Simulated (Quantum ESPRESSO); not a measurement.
```xyz
8
Lattice="5.0624 0.0000 0.0000 0.0000 5.0624 0.0000 0.0000 0.0000 5.0624" Properties=species:S:1:pos:R:3 pbc="T T T"
Sr     2.5385    -0.0074     2.5482
Sr     0.0219     2.5829     2.5424
Sr     2.5265     2.5494    -0.0108
Cd    -0.0372     0.0583     0.0290
O      2.5294     2.4560     2.5242
O      2.5684    -0.0366     0.0013
O     -0.0268     2.5076     0.0122
O      0.0040     0.0146     2.4781
```

Method of the run: LDA (PZ), GBRV 1.5 ultrasoft (LDA) pseudopotentials (plane waves; Quantum ESPRESSO).

The set-up and first iterations of a Quantum ESPRESSO log for Sr₃CdO₄ (P1, 8 atoms in the cell):

```
     G-vector sticks info
     --------------------
     sticks:   dense  smooth     PW     G-vecs:    dense   smooth      PW
     Sum        1457    1177    293                41851    29855    3743

     bravais-lattice index     =            0
     lattice parameter (alat)  =       9.5665  a.u.
     unit-cell volume          =     875.5094 (a.u.)^3
     number of atoms/cell      =            8
     number of atomic types    =            3
     number of electrons       =        66.00
     number of Kohn-Sham states=           37
     kinetic-energy cutoff     =      40.0000  Ry
     charge density cutoff     =     200.0000  Ry
     scf convergence threshold =      1.0E-10
     mixing beta               =       0.3000
     number of iterations used =            8  plain     mixing
     Exchange-correlation= SLA  PZ   NOGX NOGC
                           (   1   1   0   0   0   0   0)

     crystal axes: (cart. coord. in units of alat)
   [... lines left out ...]

     atomic species   valence    mass     pseudopotential
     Sr               10.00    87.62000     Sr( 1.00)
     Cd               12.00   112.41400     Cd( 1.00)
     O                 6.00    15.99900     O ( 1.00)

     No symmetry found

   Cartesian axes

     site n.     atom                  positions (alat units)
         1        Sr     tau(   1) = (   0.5014480  -0.0014570   0.5033610  )
         2        Sr     tau(   2) = (   0.0043250   0.5102080   0.5022110  )
         3        Sr     tau(   3) = (   0.4990820   0.5036060  -0.0021300  )
         4        Cd     tau(   4) = (  -0.0073500   0.0115220   0.0057350  )
         5        O      tau(   5) = (   0.4996480   0.4851400   0.4986280  )
         6        O      tau(   6) = (   0.5073490  -0.0072310   0.0002620  )
         7        O      tau(   7) = (  -0.0052980   0.4953330   0.0024160  )
         8        O      tau(   8) = (   0.0007950   0.0028790   0.4895160  )

     number of k points=     1
                       cart. coord. in units 2pi/alat
        k(    1) = (   0.0000000   0.0000000   0.0000000), wk =   2.0000000

     Dense  grid:    41851 G-vectors     FFT dimensions: (  45,  45,  45)

     Smooth grid:    29855 G-vectors     FFT dimensions: (  40,  40,  40)

     Initial potential from superposition of free atoms

     starting charge      65.4188, renormalised to      66.0000

     negative rho (up, down):  2.131E-01 0.000E+00
     Self-consistent Calculation

     iteration #  1     ecut=    40.00 Ry     beta= 0.30

     negative rho (up, down):  2.141E-01 0.000E+00

     total energy              =    -453.66974858 Ry
     estimated scf accuracy    <       3.47234752 Ry

     iteration #  2     ecut=    40.00 Ry     beta= 0.30

     negative rho (up, down):  2.161E-01 0.000E+00

     total energy              =    -453.79663977 Ry
     estimated scf accuracy    <       1.48332376 Ry

     iteration #  3     ecut=    40.00 Ry     beta= 0.30

     negative rho (up, down):  2.184E-01 0.000E+00

     total energy              =    -454.26353026 Ry
     estimated scf accuracy    <       0.49055260 Ry
```

How does the run end?

The run ended unconverged in one of its stages. It gives no final result for the task that was set. The log goes on:

```
   [... 95 blocks of this kind left out ...]

     iteration # 99     ecut=    40.00 Ry     beta= 0.30

     negative rho (up, down):  2.268E-01 0.000E+00

     total energy              =    -454.19873914 Ry
     estimated scf accuracy    <       0.01882188 Ry

     iteration #100     ecut=    40.00 Ry     beta= 0.30

     negative rho (up, down):  2.268E-01 0.000E+00

     total energy              =    -454.19871339 Ry
     estimated scf accuracy    <       0.57641851 Ry
     End of self-consistent calculation

     convergence NOT achieved after 100 iterations: stopping

   JOB DONE.
```

The starting cell comes from a database of computed structures (which also holds hypothetical and non-ambient phases and stackings), without a prior relaxation at this level. Its atoms were displaced at random from the sites of space group no. 221.

The run was DFT, LDA (PZ), plane waves, GBRV 1.5 ultrasoft (LDA) pseudopotentials. Main settings of its input:

| key | value |
|---|---|
| ecutwfc | 40 Ry |
| ecutrho | 200 Ry |
| occupations | fixed |
| potentials | {Sr: sr_lda_v1.uspp.F.UPF, Cd: cd_lda_v1.uspp.F.UPF, O: o_lda_v1.2.uspp.F.UPF} |
| K_POINTS | automatic 1 1 1 0 0 0 |
| nbnd | 37 |
| conv_thr | 1e-10 Ry |
| mixing_beta | 0.3 |
